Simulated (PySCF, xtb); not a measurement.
Br₂Pb, SMILES [Br][Pb][Br] (connectivity only; charge and spin as stated), charge -1, multiplicity 2.

Harmonic wavenumbers (cm⁻¹) from GFN2-xTB run with xtb at its own minimum, in rising order: 42, 151, 161.

Problem. What does PBE-D3(BJ)/def2-SVPD (PySCF) give at its own minimum? (The exact figures need the calculation; the answer reports its results.)

Solution. 42, 147, 157. Paired by order, the mean absolute difference is 3 cm⁻¹ and the zero-point energies are 0.5 and 0.5 kcal/mol.
